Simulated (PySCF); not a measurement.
Gas-phase reaction: 4 Al(CH3)3 + Al2H6 = 6 AlH(CH3)2

Computed with PySCF and rigid-rotor harmonic-oscillator thermochemistry at 1 bar. † marks an energy on the PBE0/def2-TZVP geometry and frequencies; other levels use their own. All species are closed-shell singlets. Al2H6, AlH(CH3)2: computed as isolated molecules; such fragments, hydroxides, amides, oligomers or adducts are transient or little studied in the gas.

PBE0/def2-TZVP gives ΔH°(298 K) = 142 kJ.

Q: What do BLYP/def2-TZVP†, HF/def2-TZVP†, LDA/def2-TZVP† give?

A: BLYP/def2-TZVP†: 111 kJ; HF/def2-TZVP†: 100 kJ; LDA/def2-TZVP†: 175 kJ. For scale, ΔH°(298 K) is 142 kJ at this level, 139 kJ at ωB97M-V/def2-TZVP†, and runs from 91 to 175 kJ over the 18 levels computed († marks an energy on the PBE0/def2-TZVP geometry).
